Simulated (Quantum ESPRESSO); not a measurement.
An isovalent swap in BaS: field gradients

Host, cell and atoms relaxed with PBE and no dispersion term (field gradients by the PAW reconstruction of the field gradient on a scalar-relativistic PBE ground state (a modified build of Quantum ESPRESSO, JTH datasets), 20 Ha, k-mesh 4×4×4 through Γ):

| site | site symmetry | Vzz (10²¹ V/m²) | η_Q | ∣C_Q∣ (MHz) |
|---|---|---|---|---|
| Ba (atoms 1, 3, 5, 7) | m-3m | 0 | – | 0 (¹³⁷Ba) |
| S (atoms 2, 4, 6, 8) | m-3m | 0 | – | 0 (³³S) |

Its cell: a = 6.4489 Å, b = 6.4489 Å, c = 6.4489 Å, α = 90.00°, β = 90.00°, γ = 90.00°.

Changed cell (atom 2 is the new one; 20 Ha, k-mesh 4×4×4 through Γ):

```
CELL_PARAMETERS angstrom
      6.50882     0.00000     0.00000
      0.00000     6.50882     0.00000
      0.00000     0.00000     6.50882
ATOMIC_POSITIONS crystal
  Ba 0.00000 0.00000 0.00000
  Se 0.50000 0.00000 0.00000
  Ba 0.00000 0.50000 0.50000
  S  0.50000 0.50000 0.50000
  Ba 0.50000 0.00000 0.50000
  S  0.00000 0.00000 0.50000
  Ba 0.50000 0.50000 0.00000
  S  0.00000 0.50000 0.00000
```
The cell was made here from a computed Materials Project entry: one of 4 S replaced by Se, cell and atoms relaxed (PBE without dispersion, pw.x of Quantum ESPRESSO, symmetry kept). The parent is BaS in Fm-3m; whether this form has been observed was not checked. The swapped cell is a model, not a known phase. Stability against distortions was not tested.

Quadrupole moments taken as inputs (sizes, barn, from the tables of PySCF and pymatgen): ¹³⁷Ba 0.245, ³³S 0.0678.

Convention: |Vzz| is the largest principal value, η_Q = (Vxx − Vyy)/Vzz, |C_Q| = |eQVzz/h|. Cores are frozen. Ba had no test against all-electron runs. Spin–orbit coupling is left out, a limit on Ba.

What do the sites of the changed cell show?


```
site                 distance to atom 2 (Å)  Vzz (10²¹ V/m²)   η_Q  ∣C_Q∣ (MHz)
-------------------  ----------------------  ---------------  ----  -----------
Ba1 (atoms 1, 5, 7)                    3.25            -1.02  0.00         6.03
Se (atom 2)                               –                0     –            –
Ba2 (atom 3)                           5.64                0     –            0
S (atoms 4, 6, 8)                      4.60        under 0.2     –   under 0.32
```
The swap repeats in every cell, so this is an ordered compound and not a dilute impurity.
